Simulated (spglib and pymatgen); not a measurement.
## NiSO₄: a form to analyse

```yaml
crystal:
  lattice:
    - [2.57570, -3.92570, 0.00000]
    - [2.57570, 3.92570, 0.00000]
    - [0.00000, 0.00000, 6.26526]
  atoms:
    - { symbol: Ni, position: [0.00000, 0.00000, 0.00000] }
    - { symbol: Ni, position: [0.00000, 0.00000, 0.50000] }
    - { symbol: S, position: [0.64903, 0.35097, 0.75000] }
    - { symbol: S, position: [0.35097, 0.64903, 0.25000] }
    - { symbol: O, position: [0.22892, 0.30014, 0.25000] }
    - { symbol: O, position: [0.77108, 0.69986, 0.75000] }
    - { symbol: O, position: [0.30014, 0.22892, 0.75000] }
    - { symbol: O, position: [0.69986, 0.77108, 0.25000] }
    - { symbol: O, position: [0.25117, 0.74883, 0.44459] }
    - { symbol: O, position: [0.74883, 0.25117, 0.55541] }
    - { symbol: O, position: [0.74883, 0.25117, 0.94459] }
    - { symbol: O, position: [0.25117, 0.74883, 0.05541] }
```

Problem. Give the reciprocal lattice vectors (with 2π) and the volume of the Brillouin zone.

Solution. rows in 1/Å:
```
 1.2197  -0.8003   0.0000
 1.2197   0.8003   0.0000
 0.0000   0.0000   1.0029
```

Zone volume 1.958 Å⁻³.

Problem. Reduce the Γ-centred 5×5×4 Monkhorst–Pack mesh by symmetry and time reversal: how many points are left?

Solution. 27 of 100.

Structure: Materials Project mp-18749, relaxed with DFT. (spglib and pymatgen; tolerance 0.01 Å.)
